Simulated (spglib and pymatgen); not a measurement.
**YZnPd in Pnma**

Space group Pnma (No. 62); a = 7.0090 Å, b = 4.0881 Å, c = 8.1445 Å, α = 90.00°, β = 90.00°, γ = 90.00°

```json
[
 {"atom": "Y", "site": "4c", "symmetry": ".m.", "x": "0.0461", "y": "0.2500", "z": "0.3095"},
 {"atom": "Zn", "site": "4c", "symmetry": ".m.", "x": "0.1371", "y": "0.2500", "z": "0.9349"},
 {"atom": "Pd", "site": "4c", "symmetry": ".m.", "x": "0.2471", "y": "0.7500", "z": "0.1173"}
]
```

In the conventional cell, repeated periodically, the Zn atom at (0.1371, 0.2500, 0.9349) of the first cell is removed; no atom relaxes.

Task: Give the symmetry of the changed crystal and its independent sites.

Result: Monoclinic, point group m (order 2, from 8), Pearson symbol mP11. Geometry alone; nothing is said of energy. Sites in one of the equivalent settings:

Space group Pm (No. 6); a = 7.0090 Å, b = 4.0881 Å, c = 8.1445 Å, α = 90.00°, β = 90.00°, γ = 90.00°

```csv
atom,site,symmetry,x,y,z
Y,1a,m,0.0461,0.0000,0.3095
Y,1b,m,0.9539,0.5000,0.6905
Y,1b,m,0.4539,0.5000,0.8095
Y,1a,m,0.5461,0.0000,0.1905
Zn,1a,m,0.6371,0.0000,0.5651
Zn,1b,m,0.3629,0.5000,0.4349
Zn,1b,m,0.8629,0.5000,0.0651
Pd,1a,m,0.2529,0.0000,0.6173
Pd,1b,m,0.7471,0.5000,0.3827
Pd,1b,m,0.2471,0.5000,0.1173
Pd,1a,m,0.7529,0.0000,0.8827
```

Structure: Materials Project mp-1095522, relaxed with DFT. By spglib and pymatgen, symprec 0.01 Å.
